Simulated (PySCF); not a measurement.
Gas-phase reaction: 6 C3H4 (allene) = 2 C6H6 + 3 C2H4

Energies from PySCF, thermal terms from the rigid-rotor harmonic-oscillator model, ideal gas at 1 bar. The comparison is the NASA 1993 polynomial table, which mixes measured and estimated data. † marks an energy on the PBE0/def2-TZVP geometry and frequencies; other levels use their own. MP2 freezes the core. All species are closed-shell singlets. MP2 isn't extrapolated to the basis-set limit; its ΔH°(298 K) is -932.8 kJ in def2-SVP and -900.3 kJ in def2-TZVPP. The harmonic model lacks anharmonicity and excited electronic states, which grow with temperature; levels with a mode under 35 cm⁻¹ are left out.

```tsv
level	ΔH°(298 K), kJ	minus table	ΔG°(2500 K), kJ
table	-822.3	-	-94.2
BLYP/def2-TZVP†	-661.6	160.7	55.4
M06-2X/def2-TZVP†	-779.5	42.8	-62.5
MP2/def2-SVP†	-932.8	-110.5	-215.8
PBE/def2-SVP	-802.3	20.0	-67.7
PBE0/def2-TZVP	-815.8	6.5	-98.8
r2SCAN/def2-TZVP†	-789.7	32.6	-72.7
ωB97X-V/def2-TZVP†	-824.1	-1.8	-107.1
```
